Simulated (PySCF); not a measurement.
Gas-phase reaction: 2 AlH2Cl + CH3 + C3H5 (allyl) = 2 Al(CH3)2Cl

Method: PySCF energies plus ideal-gas RRHO corrections (1 bar). † marks an energy on the PBE0/def2-TZVP geometry and frequencies. Open shells (unrestricted): CH3 (multiplicity 2), C3H5 (allyl) (multiplicity 2); the rest are closed-shell singlets. AlH2Cl, Al(CH3)2Cl: computed as isolated molecules; such fragments, hydroxides, amides, oligomers or adducts are transient or little studied in the gas.

```tsv
level	ΔH°(298 K), kJ
BLYP/def2-TZVP†	-512
M06-2X/def2-TZVP†	[?]
PBE0/def2-QZVP†	[?]
PBE0/def2-SVP†	-580
ωB97M-V/def2-TZVP†	-592
```

**Question.** What belongs in the gaps?

**Answer.** 
- M06-2X/def2-TZVP†, ΔH°(298 K), kJ: -615
- PBE0/def2-QZVP†, ΔH°(298 K), kJ: -580
